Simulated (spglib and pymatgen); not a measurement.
Simulated powder pattern, Cu Kα1, λ = 1.54056 Å (kinematic, ideal powder, no thermal factors, no anomalous dispersion; the 14 strongest lines at most, above 1 %, up to 2θ = 90°):

```tsv
2θ (°)	I/Imax (%)
28.05	14
30.20	100
31.11	17
32.16	47
34.89	47
35.25	12
38.49	10
46.43	11
49.57	19
50.44	9.0
53.49	16
60.38	13
63.19	12
63.59	11
```

Problem. Which structure gives this pattern?
(A) YbSn3, Pm-3m (No. 221), a = b = c = 4.7310 Å, α = β = γ = 90.00°
(B) Yb3Sn5, Cmcm (No. 63), a = 10.1498 Å, b = 8.2537 Å, c = 10.5103 Å, α = β = γ = 90.00°
(C) YbAg, Pm-3m (No. 221), a = b = c = 3.6438 Å, α = β = γ = 90.00°
(D) Yb5Sn3, I4/mcm (No. 140), a = b = 8.1247 Å, c = 15.2626 Å, α = β = γ = 90.00°

Solution. D, Yb5Sn3, I4/mcm (No. 140), a = b = 8.1247 Å, c = 15.2626 Å, α = β = γ = 90.00°

Other candidates: Yb3Sn5, DFT-relaxed, Materials Project mp-1190232; YbAg, DFT-relaxed, Materials Project mp-2266; YbSn3, DFT-relaxed, Materials Project mp-2751.

Coordinates from mp-1188350 of the Materials Project (computed, not measured). Worked out with spglib and pymatgen to 0.01 Å.
